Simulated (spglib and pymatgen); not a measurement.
This cell was written in a non-standard basis with a shifted origin.

```
CELL_PARAMETERS angstrom
      3.81112    -3.97303     6.66374
      1.53883    -1.20410     8.42005
     -0.06927    -4.67018     7.27322
ATOMIC_POSITIONS crystal
  As 0.43555 0.87235 0.63112
  As 0.92299 0.35979 0.11856
  Ca 0.17927 0.61607 0.37484
  Ga 0.72796 0.16475 0.92353
  Ga 0.63059 0.06738 0.82615
```

Find the space group, the conventional cell and the occupied Wyckoff positions.

Trigonal, point group -3m, Pearson symbol hR5; the primitive cell holds 5 atoms. Sites, in one of the equivalent choices of origin:

Space group R-3m, hexagonal axes (No. 166); a = b = 3.989 Å, c = 24.994 Å, α = β = 90.00°, γ = 120.00°

| atom | site | symmetry | x | y | z |
|---|---|---|---|---|---|
| Ca | 3a | -3m | 0.0000 | 0.0000 | 0.0000 |
| Ga | 6c | 3m | 0.0000 | 0.0000 | 0.4513 |
| As | 6c | 3m | 0.0000 | 0.0000 | 0.2563 |

The structure is the DFT-relaxed one (GGA, GGA+U or r2SCAN) of Materials Project entry mp-1070099. Worked out with spglib and pymatgen to 0.01 Å.
